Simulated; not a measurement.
# Stack of 2H-MoS2 under Ta2NO2 MXene, shifted by two thirds of the diagonal in a perpendicular field, part 2 of 3

Wanted: the out-of-plane response of the stack of 2H-MoS2 under Ta2NO2 MXene, shifted by two thirds of the diagonal. A positive field points along +c.

Plane-wave DFT, PBEsol-D3(BJ), built-in PAW (the session's first sound run).

So far. Step 2 (Relaxation): The lattice constant a goes from 3.167 to 3.098 Å.

**3. Single point, field 0**

A sawtooth potential applies the field, turning back in the middle of the vacuum. With the dipole correction the typed value is the field outside the slab. The induced dipole is small, so the SCF threshold is tight.

The cell differs from the one that the last finished run ended in (c 46.069 → 28.222 Å).

Input file input.yaml:

```yaml
crystal:
  lattice:
    - [3.0981057936, 0.0, 0.0]
    - [-1.5490528968, 2.6830383208, 0.0]
    - [0.0, 0.0, 28.2218445655]
  atoms:
    - { symbol: S, position: [0.3333333333, 0.6666666667, 0.3189019052] }
    - { symbol: Mo, position: [0.0, 0.0, 0.3745360982] }
    - { symbol: S, position: [0.3333333333, 0.6666666667, 0.4299750117] }
    - { symbol: O, position: [0.0, 0.0, 0.5212812696] }
    - { symbol: Ta, position: [0.3333333333, 0.6666666667, 0.5591267062] }
    - { symbol: "N", position: [0.6666666667, 0.3333333333, 0.6009932177] }
    - { symbol: Ta, position: [0.0, 0.0, 0.6428511652] }
    - { symbol: O, position: [0.3333333333, 0.6666666667, 0.6810980948] }
kpoints:
  mp_grid: { grid: [18, 18, 1] }
  band_path:
    path: [[0, 0, 0], [0.5, 0, 0], [0.33333333, 0.33333333, 0], [0, 0, 0]]
    npoints: 16
hamiltonian:
  xc: pbesol
  dispersion: d3bj
scf:
  occupations: { method: fermi_dirac, width: 0.05 }
  convergence: { dr2_threshold: 1.0e-10 }
efield:
  axis: 3
  dipole_correction: true
  ramp_position: 0.97
  ramp_width: 0.06
  amplitude: 0
output:
  dos: { projected: true, e_range: [-6, 5] }
  bader: true
  write_potential: true
  write_density: true
  volumetric_format: npy
  elf: true
```

Command:

```bash
dft run input.yaml --threads 4 --pin off --max-ram 6144MiB --backend cpu --events-out ev --progress --plain --runs-dir out
```

Numbers of over 12 decimals in the logs are rounded to 6 here.

What it wrote:

```text
[...]
Crystal: 8 atoms, lattice volume = 234.589 Å³
Basis set: ecut = 420 eV, 4595 PW (Γ)
Bands: 43, of which v1, the nominal top of the filled ones, is band 35 counted from 1 (34 counted from 0)
Symmetry: 6 space group operations
[...]
k-points: 37 of 324 (time reversal used)
[...]
SCF iter   1: F=—  HF=-27790.076795 eV  |F-HF|=—  |Δ(HF+E_count)|=         —  Δρ=9.17e-3  dr2=3.67e-1  ethr=1.77e-3  p=-0.021 e·Å  D=-1.63e-2 V/Å  ΔV_dip=0.46 eV  dr2_dipole=4.60e-2  V_vac-E_F(+/−)=5.73/5.27 eV  ⟨swp⟩=10.9  Hψ=8938  notcnv=0
efield: sawtooth ramp at fractional position 0.9700 (set: `efield.ramp_position`, or a place that a band, a saddle search or an elastic batch's reference lends), width 0.0600; the density the first Hamiltonian is built on has a dipole p = -0.021 e·Å; the dipole correction subtracts the counter field D = -1.63e-2 V/Å, which shifts the + side's vacuum level by +0.46 eV against the − side's; the planar-averaged density in the ramp window peaks in size at 1.6e-5 e/Å³
[...]
SCF iter   2: F=—  HF=-27790.160441 eV  |F-HF|=—  |Δ(HF+E_count)|=   8.36e-2  Δρ=1.06e-2  dr2=1.36e0  ethr=5.32e-4  p=0.037 e·Å  D=2.84e-2 V/Å  ΔV_dip=-0.80 eV  dr2_dipole=3.23e-1  V_vac-E_F(+/−)=5.23/6.03 eV  ⟨swp⟩=3.8  Hψ=3252  notcnv=0  defer=57  recentre
[...]
SCF iter  15: F=-27790.034338 eV  HF=-27790.034338 eV  |F-HF|=3.64e-11  |Δ(HF+E_count)|=  2.18e-11  Δρ=5.18e-8  dr2=3.57e-11  ethr=1.00e-12  p=-0.003 e·Å  D=-2.14e-3 V/Å  ΔV_dip=0.06 eV  dr2_dipole=5.69e-12  V_vac-E_F(+/−)=5.32/5.26 eV  ⟨swp⟩=11.4  Hψ=4584  notcnv=0
SCF 1 converged in 15 iterations: F = -27790.034338 eV  dr2 = 3.57e-11
[...]
NSCF: frozen V_eff on 49 k-points
efield: sawtooth ramp at fractional position 0.9700 (kept from the solve that this one continues, or follows in the run), width 0.0600; the density the first Hamiltonian is built on has a dipole p = -0.003 e·Å; the dipole correction subtracts the counter field D = -2.14e-3 V/Å, which shifts the + side's vacuum level by +0.06 eV against the − side's; the planar-averaged density in the ramp window peaks in size at 1.3e-6 e/Å³
[...]
SCF converged after 15 iterations
Free energy (F): -27790.034338 eV
[...]
Internal energy: -27790.022862 eV  (E = F + TS)
E sigma→0 (E₀):  -27790.028600 eV
Entropy (-TS):   -0.011476 eV (-1.434 meV/atom)
Fermi energy:    3.577299 eV
Dipole field:    D = -0.002140 V/Å  (p = -0.002775 e·Å, saw-weighted, corrected)
Work function:   Φ+ = 5.3163 eV   Φ− = 5.2559 eV
Levels:          The Fermi level and band energies are counted from a zero that moves with the ramp; work functions are not
[...]
--- Band table (eV; the first three rows and the last of 37) ---
  k-point 0: bands = [... 31 lower, 1.5278, 2.2835, 2.2835, 2.7696, 3.2152, 5.0210, 5.0210, 5.5921, ... 4 higher]
  k-point 1: bands = [... 31 lower, 1.7129, 2.3189, 2.4316, 2.7574, 3.2085, 5.0596, 5.0769, 5.6140, ... 4 higher]
  k-point 2: bands = [... 31 lower, 1.8564, 2.2425, 2.6886, 2.7881, 3.3307, 5.1929, 5.2037, 5.6281, ... 4 higher]
  k-point 36: bands = [... 31 lower, 0.6280, 2.9118, 3.6532, 3.6732, 3.6820, 4.8848, 5.8575, 6.1696, ... 4 higher]
--- Bader charges: 8 sites ---
  site symbol  charge [e]  shift [e]
     0      S     -0.5877     0.0012
     1     Mo      1.1756     0.0024
     2      S     -0.5789     0.0012
     3      O     -1.2198     0.0014
     4     Ta      2.1488     0.0018
     5      N     -1.8773     0.0007
     6     Ta      2.1490     0.0017
     7      O     -1.2096     0.0013
  estimated error of the sums over rays = 8.5e-4 e
```

Elapsed: 48 s, on 4 threads of Arm Neoverse V2, shared host; peak memory 0.82 GiB.

Numbers from this step:

```yaml
energy_at_zero_smearing: -27790.0286 eV
work_function_upper_face: 5.316 eV
work_function_lower_face: 5.256 eV
dipole_along_the_normal: -0.002775 e·Å
step_between_the_vacuum_levels: 0.06039 eV
```

Running mean over a fixed 2.8 Å (it still follows the layers) of the planar mean; the ramp of the sawtooth is left out. The electron's electrostatic potential energy less the Fermi level by z:

```csv
z (Å),electron's electrostatic potential energy less the Fermi level (eV)
4,5.26
5,5.25
6,5.22
7,4.33
8,-0.281
9,-6.06
10,-11.9
11,-11.9
12,-7.29
13,-1.83
14,-2.65
15,-9.60
16,-14.1
17,-15.6
18,-13.9
19,-9.01
20,-0.675
21,4.60
22,5.30
23,5.32
24,5.32
25,5.32
```

The density of states has structure finer than the step of the table below, so its rows give means over 0.2 eV, whole bins alone (the curve runs from -6 to 1.99 eV). Peaks (eV: height): -5.64: 12.5, -5.53: 12.7, -5.31: 13.2, -5.15: 11.5, -3.88: 13.2, 1.75: 10.7, 1.94: 14.5.

Table of density of states by energy, zero at the Fermi level; means over each step:

```csv
energy (eV),density of states (states/eV a cell)
-5.8,5.44
-5.6,8.57
-5.4,7.45
-5.2,6.98
-5.0,4.68
-4.8,4.88
-4.6,7.42
-4.4,6.06
-4.2,4.96
-4.0,4.91
-3.8,5.23
-3.6,2.31
-3.4,1.56
-3.2,1.58
-3.0,1.79
-2.8,2.38
-2.6,4.90
-2.4,3.27
-2.2,3.53
-2.0,1.92
-1.8,4.38
-1.6,4.37
-1.4,4.61
-1.2,4.14
-1.0,2.88
-0.8,2.03
-0.6,1.21
-0.4,1.26
-0.2,1.42
0.0,1.31
0.2,1.37
0.4,1.17
0.6,1.15
0.8,1.35
1.0,1.44
1.2,2.58
1.4,5.24
1.6,7.23
1.8,9.02
```

Projected DOS per atom over height of the atomic layer and energy from the Fermi level. Layers: S Mo S O Ta N Ta O from below.

Values in states/eV, 22 rows by 8 columns, each cell a mean:
```
0.60 2.37 0.53 0.20 2.21 0.47 2.17 0.19
0.54 1.59 0.49 0.12 1.34 0.24 1.29 0.11
0.04 0.09 0.04 0.07 0.77 0.16 0.75 0.07
0.00 0.01 0.00 0.06 0.50 0.12 0.49 0.06
0.00 0.00 0.00 0.07 0.45 0.12 0.45 0.07
0.00 0.00 0.00 0.10 0.49 0.13 0.49 0.11
0.00 0.01 0.01 0.14 0.48 0.12 0.47 0.14
0.08 0.44 0.12 0.10 0.35 0.07 0.34 0.10
0.36 1.28 0.40 0.12 0.48 0.07 0.49 0.12
0.66 1.57 0.63 0.20 0.56 0.08 0.57 0.19
0.98 0.50 0.95 0.22 0.41 0.06 0.40 0.22
0.82 0.48 0.65 0.17 0.23 0.02 0.22 0.17
1.37 1.13 1.38 0.06 0.07 0.01 0.03 0.04
0.61 0.72 0.65 0.03 0.01 0.01 0.00 0.01
0.39 0.63 0.40 0.04 0.01 0.02 0.00 0.02
0.66 0.86 0.73 0.15 0.02 0.07 0.01 0.09
1.08 1.21 1.13 0.56 0.08 0.37 0.05 0.52
1.01 0.94 0.89 1.22 0.16 0.73 0.16 1.38
0.89 0.89 0.71 1.08 0.21 0.61 0.24 1.33
0.38 0.30 0.30 1.23 0.31 0.49 0.50 2.14
0.53 0.43 0.51 2.74 0.63 0.23 0.62 2.37
0.80 0.93 0.80 1.21 0.40 0.08 0.31 0.73
```
Columns: height of the atomic layer (Å) from 9 to 19.2 (not evenly spaced); rows upwards: energy from the Fermi level (eV) from -5.96 to 1.96.

Electronic bands along the path, in eV, zero at the Fermi level:

```csv
point,band 31,band 32,band 33,band 34,band 35,band 36,band 37,band 38
Γ,-2.05,-2.05,-1.29,-1.29,-0.81,-0.36,1.44,1.44
halfway,-2.31,-2.14,-1.84,-1.51,0.32,0.54,1.53,1.67
M,-2.74,-2.30,-1.45,-1.36,1.20,1.89,1.90,2.02
halfway,-3.05,-2.70,-1.47,-0.95,1.08,1.18,1.76,1.80
K,-3.64,-2.95,-0.67,0.08,0.10,0.10,1.31,2.28
halfway,-2.60,-1.74,-1.51,-1.20,-0.67,1.26,1.57,1.90
Γ,-2.05,-2.05,-1.29,-1.29,-0.81,-0.36,1.44,1.44
```

Valence density in the ca plane at fractional y = 0.667, with atoms of S and Ta and O within 0.2 Å of it. It is the smooth field of the valence electrons, not physical close to the nuclei.

Values in e/Å³, 5 rows by 16 columns, each cell a mean:
```
0.0 0.0 0.0 0.2 0.4 0.8 0.3 0.1 0.1 0.4 0.3 0.5 0.7 0.5 0.1 0.0
0.0 0.0 0.1 0.4 0.5 0.5 0.5 0.3 0.1 0.3 0.7 0.5 0.5 0.5 0.2 0.0
0.0 0.0 0.2 0.9 0.8 0.4 0.9 0.8 0.1 0.6 3.5 1.1 0.2 1.8 2.0 0.0
0.0 0.0 0.3 0.8 0.8 0.4 0.8 0.9 0.1 0.7 4.1 1.4 0.2 2.6 3.0 0.1
0.0 0.0 0.1 0.7 0.6 0.4 0.7 0.5 0.1 0.3 1.5 0.6 0.4 0.7 0.5 0.0
```
Columns run along c (16.0 Å, from fractional 0.19 to 0.76 of the cell), rows up along a (3.1 Å). Atoms in or near the plane, at fractional coordinates: S at (0.32, 0.33), S at (0.43, 0.33), Ta at (0.56, 0.33), O at (0.68, 0.33).

ELF in the ca plane at fractional y = 0.667, with atoms of S and Ta and O within 0.2 Å of it. It is the smooth field of the valence electrons, not physical close to the nuclei.

Values, 5 rows by 16 columns, each cell a mean:
```
0.04 0.21 0.22 0.34 0.22 0.21 0.08 0.56 0.27 0.44 0.31 0.28 0.10 0.02 0.00 0.00
0.27 0.60 0.50 0.24 0.47 0.59 0.14 0.37 0.26 0.33 0.28 0.23 0.41 0.12 0.00 0.00
0.75 0.75 0.63 0.28 0.64 0.71 0.42 0.14 0.57 0.43 0.23 0.51 0.75 0.43 0.03 0.00
0.80 0.66 0.53 0.30 0.56 0.61 0.48 0.16 0.51 0.47 0.22 0.57 0.70 0.49 0.03 0.00
0.48 0.78 0.65 0.23 0.62 0.77 0.23 0.24 0.39 0.31 0.25 0.31 0.64 0.24 0.01 0.00
```
Columns run along c (16.0 Å, from fractional 0.26 to 0.82 of the cell), rows up along a (3.1 Å). Atoms in or near the plane, at fractional coordinates: S at (0.32, 0.33), S at (0.43, 0.33), Ta at (0.56, 0.33), O at (0.68, 0.33).

Electrostatic potential energy in the ca plane at fractional y = 0.667, with atoms of S and Ta and O within 0.2 Å of it. With pseudopotentials it is smooth inside the atoms' cores, unlike the true potential.

Ten even steps from '0' (-43 eV) to '9' (9 eV), each cell a mean:
```
99999988655789999999988888887545789999999999
99999988645789999999988888877545689999999999
99998788767887789999987556787766789999999999
99973247888853258999873112688888646999999999
99841215888722227999851000478887201799999999
99842315888622227999850000378887101699999999
99962136888742248999863002588888635999999999
99987778777887789999986556788766789999999999
```
Columns run along c (16.0 Å, from fractional 0.26 to 0.82 of the cell; values clipped at the 3rd and 97th percentile), rows up along a (3.1 Å). Atoms in or near the plane, at fractional coordinates: S at (0.32, 0.33), S at (0.43, 0.33), Ta at (0.56, 0.33), O at (0.68, 0.33).

The work function of the upper face is 5.32 eV.

**4. Atoms held, field 0.03 V/Å**

Changes to input.yaml since step 3:

```diff
@@ -30,6 +30,4 @@
   ramp_width: 0.06
-  amplitude: 0
+  amplitude: 0.03
 output:
-  dos: { projected: true, e_range: [-6, 5] }
-  bader: true
   write_potential: true
@@ -37,2 +35 @@
   volumetric_format: npy
-  elf: true
```

What it wrote:

```text
[...]
Crystal: 8 atoms, lattice volume = 234.589 Å³
Basis set: ecut = 420 eV, 4595 PW (Γ)
Bands: 43, of which v1, the nominal top of the filled ones, is band 35 counted from 1 (34 counted from 0)
Symmetry: 6 space group operations
[...]
k-points: 37 of 324 (time reversal used)
[...]
k-point 0: bands = [... 31 lower, 1.5082, 2.2930, 2.2930, 2.7509, 3.2246, 5.0305, 5.0305, 5.6018, ... 4 higher]
  k-point 1: bands = [... 31 lower, 1.6934, 2.3276, 2.4412, 2.7393, 3.2178, 5.0691, 5.0864, 5.6232, ... 4 higher]
  k-point 2: bands = [... 31 lower, 1.8381, 2.2488, 2.6713, 2.7976, 3.3401, 5.2023, 5.2131, 5.6101, ... 4 higher]
  k-point 36: bands = [... 31 lower, 0.6090, 2.8923, 3.6627, 3.6825, 3.6916, 4.8654, 5.8378, 6.1792, ... 4 higher]
[key lines of the parts left out:]
SCF converged after 16 iterations
Free energy (F): -27790.034477 eV
Fermi energy:    3.586748 eV
Dipole field:    D = 0.009281 V/Å  (p = 0.012032 e·Å, saw-weighted, corrected)
```

The job ended after 32 s (4 threads; peak memory 0.8 GiB).

The dipole is 0.0120 e·Å, 0.0148 e·Å from its value without field.

**5. Atoms held, field -0.03 V/Å**

Changes to input.yaml since step 4:

```diff
@@ -30,3 +30,3 @@
   ramp_width: 0.06
-  amplitude: 0.03
+  amplitude: -0.03
 output:
```

What it wrote:

```text
[...]
Crystal: 8 atoms, lattice volume = 234.589 Å³
Basis set: ecut = 420 eV, 4595 PW (Γ)
Bands: 43, of which v1, the nominal top of the filled ones, is band 35 counted from 1 (34 counted from 0)
Symmetry: 6 space group operations
[...]
k-points: 37 of 324 (time reversal used)
[...]
k-point 0: bands = [... 31 lower, 1.5473, 2.2740, 2.2740, 2.7883, 3.2058, 5.0115, 5.0115, 5.5824, ... 4 higher]
  k-point 1: bands = [... 31 lower, 1.7323, 2.3101, 2.4221, 2.7756, 3.1990, 5.0501, 5.0674, 5.6046, ... 4 higher]
  k-point 2: bands = [... 31 lower, 1.8743, 2.2362, 2.7059, 2.7785, 3.3213, 5.1834, 5.1943, 5.6424, ... 4 higher]
  k-point 36: bands = [... 31 lower, 0.6470, 2.9313, 3.6436, 3.6639, 3.6723, 4.9043, 5.8771, 6.1600, ... 4 higher]
[key lines of the parts left out:]
SCF converged after 15 iterations
Free energy (F): -27790.034644 eV
Fermi energy:    3.567800 eV
Dipole field:    D = -0.013566 V/Å  (p = -0.017587 e·Å, saw-weighted, corrected)
```

Run time: 30 s. Hardware: 4 threads; peak memory 0.8 GiB.

The dipole is -0.0176 e·Å, -0.0148 e·Å from its value without field.

**6. Single point, field 0.15 V/Å**

Changes to input.yaml since step 5:

```diff
@@ -30,3 +30,3 @@
   ramp_width: 0.06
-  amplitude: -0.03
+  amplitude: 0.15
 output:
```

What it wrote:

```text
[...]
Crystal: 8 atoms, lattice volume = 234.589 Å³
Basis set: ecut = 420 eV, 4595 PW (Γ)
Bands: 43, of which v1, the nominal top of the filled ones, is band 35 counted from 1 (34 counted from 0)
Symmetry: 6 space group operations
[...]
k-points: 37 of 324 (time reversal used)
[...]
k-point 0: bands = [... 31 lower, 1.4297, 2.3305, 2.3305, 2.6758, 3.2619, 5.0678, 5.0678, 5.6400, ... 4 higher]
  k-point 1: bands = [... 31 lower, 1.6147, 2.3610, 2.4787, 2.6678, 3.2550, 5.1064, 5.1238, 5.6570, ... 4 higher]
  k-point 2: bands = [... 31 lower, 1.7627, 2.2726, 2.6048, 2.8352, 3.3771, 5.2395, 5.2495, 5.5289, ... 4 higher]
  k-point 36: bands = [... 31 lower, 0.5328, 2.8139, 3.7003, 3.7189, 3.7295, 4.7871, 5.7588, 6.2170, ... 4 higher]
[key lines of the parts left out:]
SCF converged after 16 iterations
Free energy (F): -27790.039477 eV
Fermi energy:    3.623989 eV
Dipole field:    D = 0.055001 V/Å  (p = 0.071305 e·Å, saw-weighted, corrected)
```

The job ended after 31 s (4 threads; peak memory 0.79 GiB).

The dipole is 0.0713 e·Å, 0.0741 e·Å from its value without field.

**7. Atoms held, field 0.25 V/Å**

Changes to input.yaml since step 6:

```diff
@@ -30,3 +30,3 @@
   ramp_width: 0.06
-  amplitude: 0.15
+  amplitude: 0.25
 output:
```

What it wrote:

```text
[...]
Crystal: 8 atoms, lattice volume = 234.589 Å³
Basis set: ecut = 420 eV, 4595 PW (Γ)
Bands: 43, of which v1, the nominal top of the filled ones, is band 35 counted from 1 (34 counted from 0)
Symmetry: 6 space group operations
[...]
k-points: 37 of 324 (time reversal used)
[...]
k-point 0: bands = [... 31 lower, 1.3640, 2.3610, 2.3610, 2.6131, 3.2923, 5.0980, 5.0980, 5.6709, ... 4 higher]
  k-point 1: bands = [... 31 lower, 1.5485, 2.3855, 2.5092, 2.6108, 3.2853, 5.1366, 5.1539, 5.6527, ... 4 higher]
  k-point 2: bands = [... 31 lower, 1.6980, 2.2880, 2.5545, 2.8657, 3.4072, 5.2695, 5.2780, 5.4585, ... 4 higher]
  k-point 36: bands = [... 31 lower, 0.4694, 2.7482, 3.7308, 3.7485, 3.7603, 4.7215, 5.6926, 6.2376, ... 4 higher]
[key lines of the parts left out:]
SCF converged after 16 iterations
Free energy (F): -27790.049081 eV
Fermi energy:    3.654160 eV
Dipole field:    D = 0.093154 V/Å  (p = 0.120767 e·Å, saw-weighted, corrected)
```

Run time: 31 s. Hardware: 4 threads; peak memory 0.8 GiB; 1.8 min of CPU time.

The dipole is 0.121 e·Å, 0.124 e·Å from its value without field.

**8. Single point, field -0.25 V/Å**

Changes to input.yaml since step 7:

```diff
@@ -30,4 +30,6 @@
   ramp_width: 0.06
-  amplitude: 0.25
+  amplitude: -0.25
 output:
+  dos: { projected: true, e_range: [-6, 5] }
+  bader: true
   write_potential: true
@@ -35 +37,2 @@
   volumetric_format: npy
+  elf: true
```

What it wrote:

```text
[...]
Crystal: 8 atoms, lattice volume = 234.589 Å³
Basis set: ecut = 420 eV, 4595 PW (Γ)
Bands: 43, of which v1, the nominal top of the filled ones, is band 35 counted from 1 (34 counted from 0)
Symmetry: 6 space group operations
[...]
k-points: 37 of 324 (time reversal used)
[...]
--- Bader charges: 8 sites ---
  site symbol  charge [e]  shift [e]
     0      S     -0.5770     0.0012
     1     Mo      1.1757     0.0024
     2      S     -0.5852     0.0012
     3      O     -1.2163     0.0014
     4     Ta      2.1531     0.0018
     5      N     -1.8773     0.0007
     6     Ta      2.1437     0.0017
     7      O     -1.2167     0.0013
  estimated error of the sums over rays = 8.7e-4 e
[key lines of the parts left out:]
SCF converged after 15 iterations
Free energy (F): -27790.050458 eV
Fermi energy:    3.497296 eV
Dipole field:    D = -0.097333 V/Å  (p = -0.126185 e·Å, saw-weighted, corrected)
```

Elapsed: 48 s, on 4 threads; peak memory 0.81 GiB.

The dipole is -0.126 e·Å, -0.123 e·Å from its value without field.

**9. Response, atoms held**

This step: plane-wave DFT, PBEsol-D3(BJ), built-in PAW; response to a field along the normal, atoms held.

The dipoles give the slope, and the difference of two potentials shows where the field is screened.

This step gave:

```yaml
equivalent_conductor_thickness_p_eps_0ae: 10.75 Å
distance_between_the_outer_atoms: 10.22 Å
```

The dipole of the cell by applied field:

```csv
applied field (V/Å),dipole of the cell (e·Å)
-0.250,-0.126
-0.030,-0.0176
0.000,-0.00277
0.030,0.0120
0.150,0.0713
0.250,0.121
```

Local field over the applied field, running mean. From the potentials at -0.03 and 0.03 V/Å; running mean over 2.5 Å. Local field over applied field against z:

```csv
z (Å),local field over applied field
4.5,0.999
5.0,0.997
5.5,0.990
6.0,0.972
6.5,0.923
7.0,0.819
7.5,0.663
8.0,0.488
8.5,0.312
9.0,0.169
9.5,0.0847
10.0,0.0503
10.5,0.0363
11.0,0.0435
11.5,0.0654
12.0,0.116
12.5,0.198
13.0,0.274
13.5,0.312
14.0,0.307
14.5,0.258
15.0,0.176
15.5,0.0969
16.0,0.0430
16.5,0.0211
17.0,0.0186
17.5,0.0260
18.0,0.0591
18.5,0.132
19.0,0.256
19.5,0.418
20.0,0.594
20.5,0.757
21.0,0.887
21.5,0.960
22.0,0.988
22.5,0.997
23.0,0.999
23.5,1.000
24.0,1.000
```

Electrons, planar mean, per unit field. Induced electron density against z:

```csv
z (Å),induced electron density (e/Å³ per V/Å)
4.5,4.1e-6
5.0,1.3e-5
5.5,4.1e-5
6.0,1.3e-4
6.5,3.7e-4
7.0,0.00102
7.5,0.00240
8.0,0.00363
8.5,0.00200
9.0,9.3e-4
9.5,3.3e-4
10.0,-4.5e-4
10.5,8.4e-5
11.0,1.9e-4
11.5,9.0e-5
12.0,-8.6e-4
12.5,-0.00116
13.0,-0.00227
13.5,-6.8e-4
14.0,0.00169
14.5,0.00131
15.0,0.00159
15.5,6.9e-5
16.0,2.7e-4
16.5,5.4e-4
17.0,-4.8e-5
17.5,-5.8e-4
18.0,-3.9e-4
18.5,-7.4e-5
19.0,-0.00206
19.5,-0.00235
20.0,-0.00346
20.5,-0.00164
21.0,-5.4e-4
21.5,-1.6e-4
22.0,-4.6e-5
22.5,-1.2e-5
23.0,-3.4e-6
23.5,-8.9e-7
24.0,-2.5e-7
```

By hand: between -0.03 and 0.03 V/Å the dipole changes by 0.02962 e·Å, a slope of 0.4936 e·Å²/V. A perfect conductor of thickness t has p = ε₀AEt, so t = 180.95 × 0.4936 / 8.312 = 10.75 Å (e/ε₀ = 180.95 V·Å, A in Å²).

The induced dipole is that of a conductor 10.75 Å thick.

(Part 2 of 3 ends here.)

[Logs are printed without paths, hosts, clocks, repeated set-up lines and the standing remarks that a program may print on its own settings, such as how far it seeks lower states.]

[Hosts, paths, dates, database ids (printed as entryN), source tags and the programs' standing remarks are cut or masked in the printed files.]

[Maps of the electrostatic potential energy from the program leave out the sawtooth potential of an applied field or a dipole correction, so their vacuum need not be flat; planar profiles and work functions include it.]

[The density of states shown here was stored with 400 of the rows of the run's finer table, so its peaks can read low, often by over a quarter, or be missed, and its means over a window can be off by a tenth or more.]
